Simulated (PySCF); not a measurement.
Gas-phase reaction: SiH2Cl + 3 SiCl3 + 2 HCl ⇌ 4 SiHCl3

Method: PySCF energies plus ideal-gas RRHO corrections (1 bar). † marks an energy on the PBE0/def2-TZVP geometry and frequencies; other levels use their own. CCSD(T) freezes the core. Open shells (unrestricted): SiH2Cl (multiplicity 2), SiCl3 (multiplicity 2); the rest are closed-shell singlets. SiH2Cl: computed as isolated molecules; such fragments, hydroxides, amides, oligomers or adducts are transient or little studied in the gas. CCSD(T) isn't extrapolated to the basis-set limit.

CCSD(T)/def2-TZVPP† gives ΔH°(298 K) = -827 kJ.

Q: What do PBE0/def2-SVP†, PBE0/def2-TZVP, HF/def2-TZVP† give?

A: PBE0/def2-SVP†: -785 kJ; PBE0/def2-TZVP: -784 kJ; HF/def2-TZVP†: -701 kJ. For scale, ΔH°(298 K) is -827 kJ at this level, -862 kJ at ωB97M-V/def2-TZVP†, and runs from -898 to -701 kJ over the 20 levels computed.
